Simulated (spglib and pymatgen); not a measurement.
MnTl2P4H8O16: triclinic, a = 7.0545 Å, b = 7.6673 Å, c = 7.8303 Å, α = 81.42°, β = 73.85°, γ = 85.99°.

Give the spacings of the planes (2 -2 1) and (-1 3 -2) and the angle between them.

d(2 -2 1) = 2.443 Å, d(-1 3 -2) = 1.956 Å, angle between normals 148.6°; both lie in the zone [134].

Give the spacings of the planes (3 -2 0) and (-1 0 1) and the angle between them.

d(3 -2 0) = 1.914 Å, d(-1 0 1) = 4.447 Å, angle between normals 131.5°; both lie in the zone [-2 -3 -2].

Compute d for (3 -1 2) and (0 -1 2) and their interplanar angle.

d(3 -1 2) = 2.066 Å, d(0 -1 2) = 3.178 Å, angle between normals 63.3°; both lie in the zone [0 -2 -1].

Coordinates from mp-1201959 of the Materials Project (computed, not measured). By spglib and pymatgen, symprec 0.01 Å.
